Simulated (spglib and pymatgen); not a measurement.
This cell was written in a non-standard basis with a shifted origin.

```
AlCuSnSe4
1.0
   -3.91038     3.38207    -2.30338
    4.51780     3.46176    11.32105
    4.90665    10.06821    13.40728
Al Cu Se Sn
1 1 4 1
Direct
  0.71827   0.69414   0.78946
  0.21827   0.19414   0.78946
  0.02736   0.49900   0.33472
  0.65468   0.13478   0.24420
  0.83135   0.76619   0.32626
  0.35969   0.37659   0.25266
  0.96827   0.44414   0.78946
```

### Question
Reduce this cell to its standard setting and name the space group.

### Answer
Tetragonal, point group -4, Pearson symbol tI14; the primitive cell holds 7 atoms. Sites, in one of the equivalent choices of origin:

Space group I-4 (No. 82); a = 5.660 Å, b = 5.660 Å, c = 11.337 Å, α = 90.00°, β = 90.00°, γ = 90.00°

```json
[
 {"atom": "Al", "site": "2c", "symmetry": "-4..", "x": "0.0000", "y": "0.5000", "z": "0.2500"},
 {"atom": "Cu", "site": "2d", "symmetry": "-4..", "x": "0.5000", "y": "0.0000", "z": "0.2500"},
 {"atom": "Sn", "site": "2b", "symmetry": "-4..", "x": "0.0000", "y": "0.0000", "z": "0.5000"},
 {"atom": "Se", "site": "8g", "symmetry": "1", "x": "0.2684", "y": "0.2726", "z": "0.3728"}
]
```

Structure: Materials Project mp-1229027, relaxed with DFT. Analysis: spglib and pymatgen, 0.01 Å.
